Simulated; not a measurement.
What each level gives and costs: BaTiO₃ (P1, 5 atoms in the cell)

```
BaTiO3
1.0
    3.99038     0.00000     0.00000
    0.00000     3.99038     0.00000
    0.00000     0.00000     4.10266
Ba Ti O
1 1 3
Direct
  0.49484   0.50327   0.58275
  0.99360   0.99861   0.11232
  0.99317   0.49730   0.06361
  0.52780   0.00701   0.05658
  0.99059   0.99381   0.54473
```

Program: an electronic-structure code, default PAW files made with PBE; each row names its functional.

Base settings: basis.ecutwfc = 30.9 Ry; kpoints.mp_grid.grid = 4 4 4; hamiltonian.xc = pbe0; hamiltonian.pseudopotentials = {kind: paw} (the program's default PAW files); scf.occupations.method = fixed.

Differences are taken from PBE0, a reference of convenience: it is no measurement, and no ranking of the functionals follows.

Core times come from one kind of shared machine and are given to one figure; runs under 30 s give none.

The starting cell comes from a database of computed structures (which also holds hypothetical and non-ambient phases and stackings), without a prior relaxation at this level. Its atoms were displaced at random from the sites of space group no. 99. The program's pressure includes its estimate of the finite-basis (Pulay) stress.

| level | gap on the mesh less reference (eV) | pressure less reference (GPa) | largest difference in the force on any atom (eV/Å) | core time / reference (rough) |
|---|---|---|---|---|
| PBEsol | -2.265 | -0.91 | 0.377 | – |
| HSE06 | -0.751 | 0.07 | 0.009 | 1 |
| PBE0 | 0.000 | 0.00 | 0.000 | 1 |

Keys are those of the program.
